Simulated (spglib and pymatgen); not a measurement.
K₄SnSe₄ in Pnma

Space group Pnma (No. 62); a = 14.7740 Å, b = 10.3018 Å, c = 8.3588 Å, α = 90.00°, β = 90.00°, γ = 90.00°

```csv
atom,site,symmetry,x,y,z
K,4a,-1,0.0000,0.0000,0.0000
K,4c,.m.,0.4232,0.2500,0.0134
K,8d,1,0.2279,0.0492,0.6573
Sn,4c,.m.,0.1661,0.2500,0.2610
Se,4c,.m.,0.1740,0.2500,0.9567
Se,8d,1,0.0849,0.0494,0.3555
Se,4c,.m.,0.3262,0.2500,0.3785
```

Question: What layers does a cut along (010) meet, and what is the surface unit cell?

Answer: Surface mesh 8.359 Å × 14.774 Å, angle 90.0°, area 123.49 Å². The stacking repeats (up to a lateral shift) every 10.302 Å. Layers (atoms within 0.1 Å grouped), per mesh:

| layer | height (Å) | atoms | formal charge | gap to next (Å) |
|---|---|---|---|---|
| 1 | 0.00 | K2 Se4 Sn2 | +2 | 2.07 |
| 2 | 2.07 | Se2 K2 | -2 | 0.51 |
| 3 | 2.58 | K2 | +2 | 0.51 |
| 4 | 3.08 | K2 Se2 | -2 | 2.07 |
| 5 | 5.15 | K2 Se4 Sn2 | +2 | 2.07 |
| 6 | 7.22 | Se2 K2 | -2 | 0.51 |
| 7 | 7.73 | K2 | +2 | 0.51 |
| 8 | 8.23 | K2 Se2 | -2 | 2.07 |

With formal charges K +1, Sn +4, Se -2: every repeat unit of whole layers carries a dipole, Tasker type III (polar); the ideal cut needs charge compensation.

Structure: Materials Project mp-18132, relaxed with DFT. By spglib and pymatgen, symprec 0.01 Å.
